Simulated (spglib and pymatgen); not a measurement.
Consider the following.

```cif
data_Ga6Sm2
_chemical_formula_sum 'Sm2 Ga6'
_space_group_name_H-M_alt 'P 1'
_space_group_IT_number 1
_cell_length_a 6.38238
_cell_length_b 6.38238
_cell_length_c 4.50630
_cell_angle_alpha 90.000
_cell_angle_beta 90.000
_cell_angle_gamma 120.000
loop_
_space_group_symop_operation_xyz
  'x, y, z'
loop_
_atom_site_label
_atom_site_type_symbol
_atom_site_fract_x
_atom_site_fract_y
_atom_site_fract_z
_atom_site_occupancy
Sm1 Sm 0.33333 0.66667 0.75000 1
Sm2 Sm 0.66667 0.33333 0.25000 1
Ga1 Ga 0.14215 0.28430 0.25000 1
Ga2 Ga 0.85785 0.71570 0.75000 1
Ga3 Ga 0.85785 0.14215 0.75000 1
Ga4 Ga 0.14215 0.85785 0.25000 1
Ga5 Ga 0.71570 0.85785 0.25000 1
Ga6 Ga 0.28430 0.14215 0.75000 1
```

Problem. What is the symmetry of this crystal? Give space group, standard cell and sites.

Solution. Hexagonal, point group 6/mmm, Pearson symbol hP8; the primitive cell holds 8 atoms. Sites, in one of the equivalent choices of origin:

Space group P6₃/mmc (No. 194); a = 6.3824 Å, b = 6.3824 Å, c = 4.5063 Å, α = 90.00°, β = 90.00°, γ = 120.00°

| atom | site | symmetry | x | y | z |
|---|---|---|---|---|---|
| Sm | 2d | -6m2 | 0.6667 | 0.3333 | 0.2500 |
| Ga | 6h | mm2 | 0.1421 | 0.2843 | 0.2500 |

Structure: Materials Project mp-867143, relaxed with DFT. (spglib and pymatgen; tolerance 0.01 Å.)
